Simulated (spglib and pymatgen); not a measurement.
## KRb₂ScCl₆ structure problem

```
KRb2ScCl6
1.0
    0.00000     5.48942     5.48942
    5.48942     0.00000     5.48942
    5.48942     5.48942     0.00000
K Rb Sc Cl
1 2 1 6
Direct
  0.50000   0.50000   0.50000
  0.75000   0.75000   0.75000
  0.25000   0.25000   0.25000
  0.00000   0.00000   0.00000
  0.77247   0.22753   0.22753
  0.22753   0.77247   0.77247
  0.22753   0.77247   0.22753
  0.77247   0.22753   0.77247
  0.22753   0.22753   0.77247
  0.77247   0.77247   0.22753
```

Task: Compute the reciprocal basis b1, b2, b3 (a_i·b_j = 2π δ_ij).

Result: rows in 1/Å:
```
-0.5723   0.5723   0.5723
 0.5723  -0.5723   0.5723
 0.5723   0.5723  -0.5723
```

Zone volume 0.7498 Å⁻³.

Task: Reduce the Γ-centred 6×6×6 Monkhorst–Pack mesh by symmetry and time reversal: how many points are left?

Result: 16 of 216.

The structure is the DFT-relaxed one (GGA, GGA+U or r2SCAN) of Materials Project entry mp-1114036. (spglib and pymatgen; tolerance 0.01 Å.)
